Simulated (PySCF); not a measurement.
Gas-phase reaction: B2H6 = 2 BH + 4 H

Energies from PySCF (xtb for GFN2), thermal terms from the rigid-rotor harmonic-oscillator model, ideal gas at 1 bar. † marks an energy on the PBE0/def2-TZVP geometry and frequencies; other levels use their own. Open shells (unrestricted): H (multiplicity 2); the rest are closed-shell singlets. GFN2 has no spin-polarisation term. The harmonic model lacks anharmonicity and excited electronic states, which grow with temperature; levels with a mode under 35 cm⁻¹ are left out.

```csv
level,"ΔE electronic, kJ","ΔH°(298 K), kJ","ΔS°(298 K), J/K","ΔG°(1400 K), kJ"
GFN2-xTB,2108,2017,567,1174
PBE/def2-TZVP†,1864,1757,570,904
PBE0/def2-SVP†,1875,1768,570,915
PBE0/def2-TZVP,1866,1759,570,906
ωB97M-V/def2-TZVP†,1839,1732,570,878
```
ΔH° is lowest at ωB97M-V/def2-TZVP† and highest at GFN2-xTB. No reference value is set beside these.
